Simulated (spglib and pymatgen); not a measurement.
CaSiH$_{2}$O$_{4}$: one structure

Given:

```
CaSiH2O4
1.0
    0.00000     9.96697     3.02705
    5.63826     0.00000     3.02705
    5.63826     9.96697     0.00000
Ca Si H O
4 4 8 16
Direct
  0.01390   0.49290   0.33170
  0.49290   0.01390   0.16150
  0.08850   0.91830   0.75710
  0.91830   0.08850   0.23610
  0.40950   0.09850   0.72250
  0.09850   0.40950   0.76950
  0.48050   0.52750   0.15150
  0.52750   0.48050   0.84050
  0.59840   0.75100   0.34380
  0.75100   0.59840   0.30680
  0.94320   0.90620   0.49900
  0.90620   0.94320   0.65160
  0.32980   0.70300   0.80460
  0.70300   0.32980   0.16260
  0.08740   0.44540   0.54700
  0.44540   0.08740   0.92020
  0.25930   0.25930   0.74070
  0.50930   0.50930   0.99070
  0.71350   0.29330   0.46250
  0.29330   0.71350   0.53070
  0.71930   0.78750   0.95670
  0.78750   0.71930   0.53650
  0.25700   0.94340   0.99180
  0.94340   0.25700   0.80780
  0.44220   0.25820   0.30660
  0.25820   0.44220   0.99300
  0.38600   0.88700   0.68500
  0.88700   0.38600   0.04200
  0.20800   0.56500   0.36300
  0.56500   0.20800   0.86400
  0.77690   0.77690   0.22310
  0.02690   0.02690   0.47310
```

Q: Find the space group, the conventional cell and the occupied Wyckoff positions.

A: Orthorhombic, point group mm2, Pearson symbol oF128; the primitive cell holds 32 atoms. Sites, in one of the equivalent choices of origin:

Space group Fdd2 (No. 43); a = 11.2765 Å, b = 19.9339 Å, c = 6.0541 Å, α = β = γ = 90.00°

```
atom  site  symmetry       x       y       z
----  ----  --------  ------  ------  ------
Ca     16b         1  0.1623  0.0772  0.0034
Si     16b         1  0.1605  0.1840  0.5040
H      16b         1  0.4526  0.0289  0.1747
H      16b         1  0.0038  0.1828  0.2664
O       8a       ..2  0.0000  0.0000  0.2593
O      16b         1  0.3779  0.0880  0.0034
O      16b         1  0.2176  0.1256  0.3502
O      16b         1  0.0360  0.2145  0.3865
O       8a       ..2  0.2500  0.2500  0.0269
```

Coordinates from mp-1199682 of the Materials Project (computed, not measured). By spglib and pymatgen, symprec 0.01 Å.
